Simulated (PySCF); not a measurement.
Gas-phase reaction: 2 B2O + 2 H2O2 = 3 HBO2 + BH

Computed with PySCF and rigid-rotor harmonic-oscillator thermochemistry at 1 bar. 'Table' is the NASA 1993 thermochemical table (part measured, part estimated). After a fit of one offset per element over all species, the range-separated, M06-2X, PBE0/def2-QZVP and CCSD(T)/def2-TZVPP enthalpies, where run, lie to one side of the table for B2O (+77 kJ/mol): a fault of the table's entry, another state or a shared error of the levels is possible; this was not checked at source. S°(298 K) at PBE0/def2-TZVP differs from the NASA 1993 table for B2O (+19 J/mol/K), H2O2 (-8 J/mol/K); whether the harmonic model or the table's entry is off was not settled. † marks an energy on the PBE0/def2-TZVP geometry and frequencies; other levels use their own. CCSD(T) freezes the core. 6-31G* has spherical d functions here. All species are closed-shell singlets. B3LYP is the form with VWN-RPA correlation. For this reaction the table lies outside the span of B3LYP, CCSD(T), M06-2X, MP2, PBE0, r2SCAN, ωB97M-V, ωB97X-V in their largest bases here; which side is off was not settled. No R ln 2 is added for the mirror-image form of H2O2. CCSD(T) isn't extrapolated to the basis-set limit; its ΔH°(298 K) is -1319.5 kJ in def2-SVP and -1262.0 kJ in def2-TZVPP. The harmonic model lacks anharmonicity and excited electronic states, which grow with temperature; levels with a mode under 35 cm⁻¹ are left out. Strong static correlation: B2O. Internal rotation in H2O2 is treated as a harmonic vibration of one conformer, which makes the entropy rough. Soft modes under 120 cm⁻¹ make the harmonic entropy rough for B2O. The table's entry may be an old estimate for B2O, HBO2, BH (not checked at source).

ΔH° and ΔS° at 298 K: table -1159 kJ, -33 J/K; B3LYP/6-31G* -1304 kJ, -22 J/K; BLYP/def2-TZVP† -1297 kJ, -47 J/K; CCSD(T)/def2-SVP† -1320 kJ, -47 J/K; CCSD(T)/def2-TZVPP† -1262 kJ, -47 J/K.

### Question
With the heat capacities included, give log10 K at 500, 600, 800, 1200, 1600 K for each.

### Answer
```csv
T (K),table,B3LYP/6-31G*,BLYP/def2-TZVP†,CCSD(T)/def2-SVP†,CCSD(T)/def2-TZVPP†
500,119.3,135.0,133.0,135.4,129.3
600,99.1,112.3,110.4,112.4,107.3
800,73.9,83.9,82.2,83.6,79.8
1200,48.6,55.4,53.9,54.8,52.3
1600,36.0,41.2,39.7,40.4,38.5
```
Ten kJ in ΔG° is worth 1.04 decades in K at 500 K and 0.33 at 1600 K. Holding ΔH° and ΔS° at their 298 K values would give 36.1 (table), 41.4 (B3LYP/6-31G*), 39.9 (BLYP/def2-TZVP†) at 1600 K.
